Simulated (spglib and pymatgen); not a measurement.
Space group P4/mbm (No. 127); a = b = 7.2982 Å, c = 3.6099 Å, α = β = γ = 90.00°

```tsv
atom	site	symmetry	x	y	z
Ho	4h	m.2m	0.1743	0.3257	0.5000
Ni	4g	m.2m	0.3801	0.1199	0.0000
Sn	2a	4/m..	0.0000	0.0000	0.0000
```

Q: Expand the sites to the full conventional cell.

A: 10 atoms, in fractional coordinates:

```tsv
atom	x	y	z
Ho	0.1743	0.3257	0.5000
Ho	0.3257	0.8257	0.5000
Ho	0.6743	0.1743	0.5000
Ho	0.8257	0.6743	0.5000
Ni	0.1199	0.6199	0.0000
Ni	0.3801	0.1199	0.0000
Ni	0.6199	0.8801	0.0000
Ni	0.8801	0.3801	0.0000
Sn	0.0000	0.0000	0.0000
Sn	0.5000	0.5000	0.0000
```

The structure is the DFT-relaxed one (GGA, GGA+U or r2SCAN) of Materials Project entry mp-1078261. Worked out with spglib and pymatgen to 0.01 Å.
